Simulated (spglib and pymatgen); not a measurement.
## Cs2NaTlCl6: a form to analyse

```cif
data_Cl24Cs8Na4Tl4
_chemical_formula_sum 'Cs8 Na4 Tl4 Cl24'
_space_group_name_H-M_alt 'Fm-3m'
_space_group_IT_number 225
_space_group_name_Hall '-F 4 2 3'
_cell_length_a 10.88034
_cell_length_b 10.88034
_cell_length_c 10.88034
_cell_angle_alpha 90.000
_cell_angle_beta 90.000
_cell_angle_gamma 90.000
loop_
_atom_site_label
_atom_site_type_symbol
_atom_site_symmetry_multiplicity
_atom_site_Wyckoff_symbol
_atom_site_fract_x
_atom_site_fract_y
_atom_site_fract_z
_atom_site_occupancy
Cs1 Cs 8 c 0.25000 0.25000 0.25000 1
Na1 Na 4 b 0.50000 0.50000 0.50000 1
Tl1 Tl 4 a 0.00000 0.00000 0.00000 1
Cl1 Cl 24 e 0.00000 0.00000 0.24171 1
```

Question: With the formal charges Cs +1, Na +1, Tl +3, Cl -1, give the electrostatic site potentials and the Ewald energy per formula unit.

Answer: Ewald energy -71.81 eV per Cs2NaTlCl6 (-6929 kJ/mol). Potentials: Cs (8c) -7.12 V, Na (4b) -10.98 V, Tl (4a) -21.86 V, Cl (24e) 8.80 V (zero of potential: the cell average). This is the point-charge term alone, without repulsion, polarisation or covalency.

Coordinates from mp-1112527 of the Materials Project (computed, not measured). Worked out with spglib and pymatgen to 0.01 Å.
